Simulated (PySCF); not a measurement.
Constitutional and geometric isomers with formula CH5B3. Isolated molecules, 0 K electronic values unless said otherwise. One relaxed conformer stands for each flexible species; it need not be the lowest. Strings in code marks are SMILES.

Computed with TPSSh-D3(BJ)/def2-TZVP // CAM-B3LYP-D3(BJ)/def2-TZVP (PySCF). Excitations are Tamm–Dancoff values on a coarser integration grid. The basis has no diffuse functions, so Rydberg states are missing or too high.

```json
[
 {"species": "`B=BBC`", "S1 oscillator strength": "0.000", "S1 excitation (TDA) (eV)": "0.48"},
 {"species": "`BB1CB1`", "S1 oscillator strength": "0.002", "S1 excitation (TDA) (eV)": "3.96"},
 {"species": "`BBB=C`", "S1 oscillator strength": "0.000", "S1 excitation (TDA) (eV)": "3.81"}
]
```
